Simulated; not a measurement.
System: interstitial H in Si2N2O (Cmc2_1) (charge state +1). The step: one H atom jumps by itself; the atom moves 2.32 Å along (0.05, 0.25, 0.37) of the unit cell; the moving atom starts with neighbours N at 1.04 Å and ends with N at 1.04; O at 2.13; Si at 2.16 Å. A PBE band (plane-wave PAW, the Γ point alone, 80 host sites, 57 SCF runs with any check of the saddle's order, static, no finite-size correction) gives a forward barrier of 2.06 eV. The saddle point's order was not checked. The charge state is imposed; whether it is stable for some Fermi level was not computed. Sites that were not tried may lie lower.

Single points at the band's start and saddle point can refine it. Rough cost of one point, in units of the band's mean SCF on the same machine:

```
Level                                             Cost of one point
------------------------------------------------  -----------------
PBE, a 2×2×2 k-point mesh shifted by half a step            about 7
r2SCAN at 500 eV, the Γ point alone                         about 3
```

Which of these move the barrier by more than 0.1 eV, and how far does each move it?

PBE, a 2×2×2 k-point mesh shifted by half a step: -0.01 eV; r2SCAN at 500 eV, the Γ point alone: +0.15 eV. Each functional is compared with PBE at the same k-points.

The program is a first-principles code.
